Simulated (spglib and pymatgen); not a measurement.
```
CELL_PARAMETERS angstrom
      6.53238     0.00000     0.00000
      0.00000     4.48180     0.00000
      0.00000     0.00000    10.14031
ATOMIC_POSITIONS crystal
  Ce 0.27037 0.25000 0.65373
  Ce 0.72963 0.75000 0.34627
  Ce 0.22963 0.75000 0.15373
  Ce 0.77037 0.25000 0.84627
  Zn 0.54287 0.25000 0.11710
  Zn 0.45713 0.75000 0.88290
  Zn 0.95713 0.75000 0.61710
  Zn 0.04287 0.25000 0.38290
  Zn 0.92108 0.25000 0.14131
  Zn 0.07892 0.75000 0.85869
  Zn 0.57892 0.75000 0.64131
  Zn 0.42108 0.25000 0.35869
  Zn 0.23276 0.25000 0.95476
  Zn 0.76724 0.75000 0.04524
  Zn 0.26724 0.75000 0.45476
  Zn 0.73276 0.25000 0.54524
```

### Question
Give the reciprocal lattice vectors (with 2π) and the volume of the Brillouin zone.

### Answer
rows in 1/Å:
```
0.9619  0.0000  0.0000
0.0000  1.4019  0.0000
0.0000  0.0000  0.6196
```

Zone volume 0.8355 Å⁻³.

### Question
How many irreducible k-points remain of a Γ-centred 4×6×4 mesh, with time reversal?

### Answer
36 of 96.

Structure: Materials Project mp-1188098, relaxed with DFT. By spglib and pymatgen, symprec 0.01 Å.
